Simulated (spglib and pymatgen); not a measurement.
```cif
data_Na2O16S4Tm2
_chemical_formula_sum 'Na2 Tm2 S4 O16'
_space_group_name_H-M_alt 'P21/m'
_space_group_IT_number 11
_space_group_name_Hall '-P 2yb'
_cell_length_a 4.75946
_cell_length_b 6.85034
_cell_length_c 9.89677
_cell_angle_alpha 90.000
_cell_angle_beta 97.218
_cell_angle_gamma 90.000
loop_
_atom_site_label
_atom_site_type_symbol
_atom_site_symmetry_multiplicity
_atom_site_Wyckoff_symbol
_atom_site_fract_x
_atom_site_fract_y
_atom_site_fract_z
_atom_site_occupancy
Na1 Na 2 e 0.11590 0.25000 0.36290 1
Tm1 Tm 2 e 0.14610 0.25000 0.82470 1
S1 S 2 e 0.64930 0.25000 0.07080 1
S2 S 2 e 0.33470 0.75000 0.39630 1
O1 O 2 e 0.66030 0.25000 0.45600 1
O2 O 2 e 0.36850 0.25000 0.63810 1
O3 O 4 f 0.76040 0.07520 0.14780 1
O4 O 2 e 0.33430 0.25000 0.05180 1
O5 O 2 e 0.26310 0.75000 0.06990 1
O6 O 4 f 0.17640 0.57850 0.32920 1
```

Problem. What layers does a cut along (010) meet, and what is the surface unit cell?

Solution. Surface mesh 4.759 Å × 9.897 Å, angle 97.2°, area 46.73 Å². The stacking repeats (up to a lateral shift) every 6.850 Å. Layers (atoms within 0.1 Å grouped), per mesh:

| layer | height (Å) | atoms | gap to next (Å) |
|---|---|---|---|
| 1 | 0.00 | Na O4 S2 Tm | 1.19 |
| 2 | 1.19 | O2 | 1.05 |
| 3 | 2.24 | O2 | 1.19 |
| 4 | 3.43 | Na O4 S2 Tm | 1.19 |
| 5 | 4.61 | O2 | 1.05 |
| 6 | 5.66 | O2 | 1.19 |

The structure is the DFT-relaxed one (GGA, GGA+U or r2SCAN) of Materials Project entry mp-7719. Worked out with spglib and pymatgen to 0.01 Å.
